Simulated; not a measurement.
# Starting-point dependence of the GW gap of BaNaBiWO6 (F-43m)

How much of the starting functional survives in the G0W0 gap of BaNaBiWO6 (F-43m)?

Method: G0W0 on several functionals, plane waves, PAW.

### 1. Set-up

The structure is cubic, space group F-43m (No. 216). Conventional cell: a = 8.565 Å, b = 8.565 Å, c = 8.565 Å, α = 90.00°, β = 90.00°, γ = 90.00°. Nearest to Na lie 12 O at 3.04 Å. Nearest to Ba lie 12 O at 3.04 Å. Bi has 6 O at 2.35 Å nearest. W has 6 O at 1.94 Å nearest. O has 1 W at 1.94 Å and 1 Bi at 2.35 Å and 2 Ba at 3.04 Å and 2 Na at 3.04 Å nearest. Farther neighbours and most contacts between anions are not listed.

The cell is the Materials Project's (PBE, PBE+U or r2SCAN) relaxed one; the ions were relaxed with PBE or PBE+U in the database cell. Spin-orbit coupling is left out unless a step names it.

### 2. G0W0 on PBE

G0W0 replaces the xc potential by the self-energy, built once from these orbitals. Only a window of levels is corrected, while the sums run over the empty bands that the input names. This step takes PAW set soft_1 files.

This step: G0W0 on PBE, plane waves, PAW; PAW set soft_1.

Contents of input.yaml:

```yaml
crystal:
  lattice:
    - [0.0, 4.28260784, 4.28260784]
    - [4.28260784, 0.0, 4.28260784]
    - [4.28260784, 4.28260784, 0.0]
  atoms:
    - { symbol: Na, position: [0.75, 0.75, 0.75] }
    - { symbol: Ba, position: [0.25, 0.25, 0.25] }
    - { symbol: Bi, position: [0.0, 0.0, 0.0] }
    - { symbol: W, position: [0.5, 0.5, 0.5] }
    - { symbol: O, position: [0.7261785325, 0.2738214675, 0.2738214675] }
    - { symbol: O, position: [0.2738214675, 0.7261785325, 0.7261785325] }
    - { symbol: O, position: [0.7261785325, 0.7261785325, 0.2738214675] }
    - { symbol: O, position: [0.2738214675, 0.2738214675, 0.7261785325] }
    - { symbol: O, position: [0.2738214675, 0.7261785325, 0.2738214675] }
    - { symbol: O, position: [0.7261785325, 0.2738214675, 0.7261785325] }
kpoints:
  mp_grid: { grid: [4, 4, 4] }
hamiltonian:
  xc: pbe
  pseudopotentials: { kind: paw, paw: { folder: soft_1 } }
scf:
  occupations: { method: fixed }
gw:
  n_empty_bands: 861
  ecut_chi: 180.0
  qp_bands: [v3, c3]
  qp_kpoints: band_edges
  screening: { model: contour_deformation }
```

Launch:

```
$ dft run input.yaml --threads 2 --pin off --max-ram 92160MiB --backend cuda --events-out ev --progress --plain --runs-dir out --devices 1 --max-vram 13GiB
```

Numbers of over 12 decimals in the logs are rounded to 6 here.

What it wrote:

```text
GPUs: using 1 of 1 available (devices: 1).
Engine: dft, x86_64-unknown-linux-gnu
Pseudopotentials: kind: paw
Pseudopotential: Na, paw, valence charge 9, recommended cutoff 420 eV (normal), soft_1/Na.paw
Pseudopotential: Ba, paw, valence charge 10, recommended cutoff 420 eV (normal), soft_1/Ba.paw
Pseudopotential: Bi, paw, valence charge 15, recommended cutoff 420 eV (normal), soft_1/Bi.paw
Pseudopotential: W, paw, valence charge 14, recommended cutoff 420 eV (normal), soft_1/W.paw
Pseudopotential: O, paw, valence charge 6, recommended cutoff 420 eV (normal), soft_1/O.paw
Functional definition: PBE
  parameter kappa = 0.804
  parameter beta = 0.066725
  exchange = pbe_x(kappa = kappa, mu = beta*pi^2/3)
  correlation = pbe_c(beta = beta)
device memory: the entry about to start is reckoned to put 2.6 GiB on a device that reports 48.5 GiB free (of which the cap on the GPU budget leaves the run 13.0 GiB)
GPU FFT provider: cuFFT
GPU libraries: cuBLAS 13.8.2, cuFFT 12.4.0, cuSOLVER 12.3.4
Crystal: 10 atoms, lattice volume = 157.092 Å³
Basis set: ecut = 420 eV, 3119 PW (Γ)
Bands: 52, of which v1, the nominal top of the filled ones, is band 42 counted from 1 (41 counted from 0)
Symmetry: 24 space group operations
Space group: F-43m (ITA 216), of the structure as read, at distance tolerance 5.4e-5 Å
k-points: 8 of 64 (time reversal used)
Non-local potential: Na, projectors of the file, l = 0: 3, l = 1: 2, l = 2: 1
Non-local potential: Ba, projectors of the file, l = 0: 3, l = 1: 2, l = 2: 2, l = 3: 2
Non-local potential: Bi, projectors of the file, l = 0: 2, l = 1: 2, l = 2: 2, l = 3: 1
Non-local potential: W, projectors of the file, l = 0: 3, l = 1: 2, l = 2: 2, l = 3: 1
Non-local potential: O, projectors of the file, l = 0: 2, l = 1: 2, l = 2: 1
PAW form: soft (Blöchl's): semilocal exchange-correlation on the pseudo side does not see the compensation charge
PAW one-centre angular grid: Na, 110 points (default); XC on 64 Gauss nodes
PAW one-centre angular grid: Ba, 194 points (default); XC on 64 Gauss nodes
PAW one-centre angular grid: Bi, 590 points (default); XC on 64 Gauss nodes
PAW one-centre angular grid: W, 590 points (default); XC on 64 Gauss nodes
PAW one-centre angular grid: O, 110 points (default); XC on 64 Gauss nodes
Initial density: superposition of atomic densities (chi_scale 0.1, normalization cell, long waves kept (reshape's long-wave potential 0.01 eV rms))
Initial wavefunctions: pseudopotential atomic-orbital guess
GPU buffer pool allocated for 91125 grid points (all kernels)
GPU transforms: local potential and band sums: pruned to the plane-wave sphere, on 45×45×45
Functional: x = pbe(κ = 0.804, μ = 0.219515), c = pbe(β = 0.066725)
SCF iter   1: F=—  HF=-33635.621008 eV  |F-HF|=—  |Δ(HF+E_count)|=         —  Δρ=7.33e-2  dr2=1.52e1  ethr=3.10e-3  ⟨swp⟩=5.2  Hψ=1388  notcnv=0  defer=53
preconditioner: auto → Resta (q_TF=auto, 2.458 Å⁻¹)  ε∞=3.9  [insulator: Δε(μ)=2.786 eV  Ē_g=14.225 eV  n_scr=50 (ndim 8)  ℏωp=24.1 eV  f_vac=0.000  ε∞_Penn≈3.9]
SCF iter   2: F=—  HF=-33631.892922 eV  |F-HF|=—  |Δ(HF+E_count)|=    3.73e0  Δρ=3.33e-2  dr2=1.69e0  ethr=3.10e-3  ⟨swp⟩=3.4  Hψ=898  notcnv=0  defer=53
SCF iter   3: F=—  HF=-33631.536421 eV  |F-HF|=—  |Δ(HF+E_count)|=   3.57e-1  Δρ=1.51e-2  dr2=4.90e-1  ethr=2.01e-3  ⟨swp⟩=2.5  Hψ=624  notcnv=0  defer=58
SCF iter   4: F=—  HF=-33631.453307 eV  |F-HF|=—  |Δ(HF+E_count)|=   8.31e-2  Δρ=6.17e-3  dr2=7.39e-2  ethr=5.83e-4  ⟨swp⟩=2.1  Hψ=643  notcnv=0  defer=58
SCF iter   5: F=—  HF=-33631.449943 eV  |F-HF|=—  |Δ(HF+E_count)|=   3.36e-3  Δρ=1.54e-3  dr2=4.54e-3  ethr=8.79e-5  ⟨swp⟩=2.5  Hψ=701  notcnv=0  defer=60
SCF iter   6: F=—  HF=-33631.452261 eV  |F-HF|=—  |Δ(HF+E_count)|=   2.32e-3  Δρ=8.39e-4  dr2=2.47e-3  ethr=5.41e-6  ⟨swp⟩=3.0  Hψ=761  notcnv=0  defer=59
SCF iter   7: F=—  HF=-33631.451824 eV  |F-HF|=—  |Δ(HF+E_count)|=   4.36e-4  Δρ=1.85e-4  dr2=7.33e-5  ethr=2.94e-6  ⟨swp⟩=2.0  Hψ=558  notcnv=0  defer=58
SCF iter   8: F=—  HF=-33631.451815 eV  |F-HF|=—  |Δ(HF+E_count)|=   8.75e-6  Δρ=1.08e-4  dr2=2.90e-5  ethr=8.72e-8  ⟨swp⟩=2.0  Hψ=727  notcnv=0  defer=52
SCF iter   9: F=—  HF=-33631.451810 eV  |F-HF|=—  |Δ(HF+E_count)|=   5.48e-6  Δρ=4.02e-5  dr2=5.95e-6  ethr=3.46e-8  ⟨swp⟩=2.0  Hψ=611  notcnv=0  defer=53
SCF iter  10: F=—  HF=-33631.451809 eV  |F-HF|=—  |Δ(HF+E_count)|=   1.18e-6  Δρ=8.15e-6  dr2=2.21e-7  ethr=7.08e-9  ⟨swp⟩=2.0  Hψ=496  notcnv=0  defer=54
SCF iter  11: F=-33631.451809 eV  HF=-33631.451809 eV  |F-HF|=5.87e-9  |Δ(HF+E_count)|=   5.52e-8  Δρ=1.60e-6  dr2=7.91e-9  ethr=1.19e-10  ⟨swp⟩=11.8  Hψ=1659  notcnv=0
SCF 1 converged in 11 iterations: F = -33631.451809 eV  dr2 = 7.91e-9
  greatest PAW one-centre occupation: 1.000 electrons in one spin orbital (limit 2), on the W atom at site 3 (counted from 0), in its partial waves of l = 0
device memory: the entry about to start is reckoned to put 3.2 GiB on a device that reports 48.6 GiB free (of which the cap on the GPU budget leaves the run 13.0 GiB)
NSCF: frozen V_eff on 8 k-points
the band table was solved once the SCF had ended and its energy, with any forces and stress, was formed, with the checks that follow a solve (1692 applications of the Hamiltonian). They found nothing against the state; the energy, forces and stress were not computed again (output.eigenvalues in the input reference)
device memory: the entry about to start is reckoned to put 7.1 GiB on a device that reports 48.3 GiB free (of which the cap on the GPU budget leaves the run 13.0 GiB)
NSCF: frozen V_eff on 8 k-points
G₀W₀ screening: q 1/8
[... further progress lines ...]
device memory: the entry about to start is reckoned to put 1.1 GiB on a device that reports 54.9 GiB free (of which the cap on the GPU budget leaves the run 13.0 GiB)
NSCF: frozen V_eff on 1 k-points
SCF converged after 11 iterations
Free energy (F): -33631.451809 eV
Harris-Foulkes:  -33631.451809 eV  (|F-HF|=5.87e-9)
Internal energy: -33631.451809 eV  (E = F + TS)
E sigma→0 (E₀):  -33631.451809 eV
Fermi energy:    8.341269 eV
--- Per-component energies (eV) ---
  E_band       = -608.077871
  E_kinetic    = 1944.803684
  E_local      = -6399.704988  (includes V_loc(G=0)·N_el)
  E_nonlocal   = 1069.066350
  E_hartree    = 2355.506431
  E_xc         = -1085.126617
  E_vxc        = -1086.750172  (∫ρ·V_xc dr)
  E_paw        = -25698.564388  (= ΣΔE_a)
  E_vpaw       = -846.513096  (= ΣTr[D̂ρ^β])
  E_aug_tail   = 0.004890  (compensation charges beyond the density's cutoff)
  E_ewald      = -5817.437170
  E_smearing   = -0.000000  (= −TS)
  E_closure    = 0.000000  (closes the sum)
  Σ components = -33631.451809   (vs F -33631.451809, Δ=0.00e0)
--- Band table (eV; the first three rows and the last of 8) ---
  k-point 0: bands = [... 38 lower, 6.6664, 7.5137, 7.5137, 7.5137, 10.8038, 10.8038, 10.8038, 12.1962, ... 6 higher]
  k-point 1: bands = [... 38 lower, 7.2832, 7.2832, 7.4062, 7.6584, 10.6273, 10.8897, 10.8897, 12.3621, ... 6 higher]
  k-point 2: bands = [... 38 lower, 7.0105, 7.0105, 7.2663, 8.3413, 10.3538, 10.8685, 10.8685, 12.3424, ... 6 higher]
  k-point 7: bands = [... 38 lower, 6.7904, 7.1180, 7.2542, 7.4230, 10.8447, 11.0259, 11.5072, 12.2669, ... 6 higher]
--- G₀W₀: contour deformation, 7 samples at zero and on the imaginary axis and 2 off it, 64 q-points, 861 empty bands' worth ---
  eigenvalues of the whole cell's RPA ε∞ on this k-mesh (on a slab, of 1 + 4πα/V) = 5.4814, 5.4814, 5.4814; static W/v taken at q = 0 is 0.182436
  bands read: the sum over 903 bands ends inside a degenerate multiplet in 3 slots, whose members it reads at an even weight; the widest, k=0: bands 902 to 904 (counted from 1) at 2/3 each
  gw.qp_kpoints: band_edges: 8 of 8 stored k-points solved, in 1 pass; an edge of the gap read off the rows below is read off those points alone
    ik  band        ε_KS         Σx   Σc(E_QP)       V_xc       Z   E_QP_lin       E_QP  E_QP is
     0    40      7.5137   -25.7188     4.6271   -20.5734  0.7062     6.9897     6.9954  root
     0    41      7.5137   -25.7188     4.6271   -20.5734  0.7062     6.9897     6.9954  root
     0    42      7.5137   -25.7188     4.6271   -20.5734  0.7062     6.9897     6.9954  root
     0    43     10.8038   -14.8376    -4.4511   -19.8741  0.7587    11.3947    11.3893  root
     0    44     10.8038   -14.8376    -4.4511   -19.8741  0.7587    11.3947    11.3893  root
     0    45     10.8038   -14.8376    -4.4511   -19.8741  0.7587    11.3947    11.3893  root
     1    40      7.2832   -25.3068     4.6200   -20.1421  0.7056     6.7319     6.7385  root
     1    41      7.4062   -25.5736     4.6638   -20.3767  0.7050     6.8668     6.8730  root
     1    42      7.6584   -24.9596     2.9008   -21.5825  0.7436     7.1785     7.1822  root
     1    43     10.6273   -14.2191    -4.2529   -19.0161  0.7668    11.1757    11.1714  root
     1    44     10.8897   -14.9054    -4.4077   -19.9096  0.7576    11.4918    11.4861  root
     1    45     10.8897   -14.9054    -4.4077   -19.9096  0.7576    11.4918    11.4861  root
     2    40      7.0105   -24.9367     4.5681   -19.8046  0.7051     6.4389     6.4465  root
     2    41      7.2663   -25.3851     4.7266   -20.1040  0.7030     6.7048     6.7119  root
     2    42      8.3413   -25.4192     2.7039   -22.2810  0.7501     7.9044     7.9070  root
     2    43     10.3538   -13.3061    -4.1910   -18.0011  0.7769    10.8612    10.8578  root
     2    44     10.8685   -14.5751    -4.2955   -19.4533  0.7627    11.4562    11.4511  root
     2    45     10.8685   -14.5751    -4.2955   -19.4533  0.7627    11.4562    11.4511  root
     3    40      7.1862   -25.2332     4.6644   -20.0102  0.7044     6.6205     6.6277  root
     3    41      7.4366   -25.3875     3.1027   -21.7925  0.7409     6.9401     6.9443  root
     3    42      7.5035   -25.6926     4.6315   -20.5393  0.7061     6.9759     6.9817  root
     3    43     10.6755   -14.2258    -4.5357   -19.3266  0.7642    11.2455    11.2405  root
     3    44     11.0721   -15.6193    -4.4238   -20.6761  0.7500    11.7118    11.7051  root
     3    45     11.0721   -15.6193    -4.4238   -20.6761  0.7500    11.7118    11.7051  root
[...]
6    44     11.5081   -16.7095    -4.7143   -22.1364  0.7347    12.2308    12.2206  root
     6    45     11.5081   -16.7095    -4.7143   -22.1364  0.7347    12.2308    12.2206  root
     7    40      7.1180   -25.0939     4.6605   -19.8658  0.7046     6.5430     6.5504  root
     7    41      7.2542   -25.2876     4.6825   -20.0482  0.7038     6.6901     6.6972  root
     7    42      7.4230   -25.6693     3.2945   -21.8881  0.7371     6.9323     6.9364  root
     7    43     10.8447   -14.5387    -4.4629   -19.5936  0.7600    11.4421    11.4366  root
     7    44     11.0259   -15.5334    -4.4494   -20.6146  0.7513    11.6643    11.6577  root
     7    45     11.5072   -16.6985    -4.7190   -22.1296  0.7348    12.2294    12.2192  root
```

It took 56 s on 1 × NVIDIA H100 80GB HBM3 (shared by 6 runs) with 2 threads of AMD EPYC 7R13 (Zen 3), shared host; peak memory 2.8 GiB; 86 s of CPU time.

Reading the cycles: dr2 is the Hartree energy of the density residual (eV), the measure of convergence; HF is the Harris–Foulkes estimate of the energy, which meets the free energy F at convergence.

Numbers from this step:

* bands summed: 903
* RPA ε∞ on this mesh (eigenvalues): 5.481, 5.481, 5.481
* plane waves in the screening matrix: 869
* q-points in the mesh: 64
* G0W0 gap on the mesh: 2.951 eV
* k of the valence top: 0, 0, -0.5
* k of the conduction bottom: 0, 0, -0.5
* starting gap on the mesh: 2.013 eV
* Z at the valence top: 0.7501
* Z at the conduction bottom: 0.7769
* least direct G0W0 gap on the computed points: 2.951 eV

The gap on the mesh goes from 2.01 eV to 2.95 eV, a correction of +0.94 eV. Between the two edge states, bare exchange in place of the xc potential would open the gap by 7.83 eV, and correlation takes back 6.89 eV.

(Continued in part 2 of 2.)

[Paths, hosts, dates, memory and timing lines, banners, echoed tables and standing remarks are left out of the program output.]

[Logs are printed without paths, hosts, clocks, repeated set-up lines and the standing remarks that a program may print on its own settings, such as how far it seeks lower states.]

[Runs of the session that timed out or met a known fault of the program may be left out.]

[Cells called generated may have been cut or substituted from an entry of the Crystallography Open Database or the Materials Project.]

[Hosts, paths, dates, database ids (printed as entryN), source tags and the programs' standing remarks are cut or masked in the printed files.]
